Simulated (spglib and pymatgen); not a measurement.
Simulated powder pattern, Cu Kα, λ = 1.54184 Å (kinematic, ideal powder, no thermal factors, no anomalous dispersion; the 14 strongest lines at most, above 1 %, up to 2θ = 90°):

```json
[
 {"2θ (°)": "38.64", "I/Imax (%)": "100"},
 {"2θ (°)": "44.37", "I/Imax (%)": "17"},
 {"2θ (°)": "44.96", "I/Imax (%)": "16"},
 {"2θ (°)": "45.41", "I/Imax (%)": "16"},
 {"2θ (°)": "65.01", "I/Imax (%)": "10"},
 {"2θ (°)": "65.37", "I/Imax (%)": "10.0"},
 {"2θ (°)": "65.82", "I/Imax (%)": "9.9"},
 {"2θ (°)": "77.83", "I/Imax (%)": "12"},
 {"2θ (°)": "78.67", "I/Imax (%)": "12"},
 {"2θ (°)": "79.33", "I/Imax (%)": "11"},
 {"2θ (°)": "82.85", "I/Imax (%)": "10"}
]
```

Task: To which candidate does the pattern belong?
A. ZrGa5Co, P4/mmm (No. 123), a = b = 4.1060 Å, c = 6.5723 Å, α = β = γ = 90.00°
B. Zr2(ZnGa)3, Pmmm (No. 47), a = 3.9943 Å, b = 4.0327 Å, c = 8.1663 Å, α = β = γ = 90.00°
C. Zr2Al3Zn, R-3m, hexagonal axes (No. 166), a = b = 5.3064 Å, c = 12.7424 Å, α = β = 90.00°, γ = 120.00°
D. Zr6Ga2Fe, P-62m (No. 189), a = b = 7.8466 Å, c = 3.3540 Å, α = β = 90.00°, γ = 120.00°

Result: B, Zr2(ZnGa)3, Pmmm (No. 47), a = 3.9943 Å, b = 4.0327 Å, c = 8.1663 Å, α = β = γ = 90.00°

Other candidates: ZrGa5Co, DFT-relaxed, Materials Project mp-1025355; Zr2Al3Zn, DFT-relaxed, Materials Project mp-1215442; Zr6Ga2Fe, DFT-relaxed, Materials Project mp-1080526.

The structure is the DFT-relaxed one (GGA, GGA+U or r2SCAN) of Materials Project entry mp-1215412. Worked out with spglib and pymatgen to 0.01 Å.
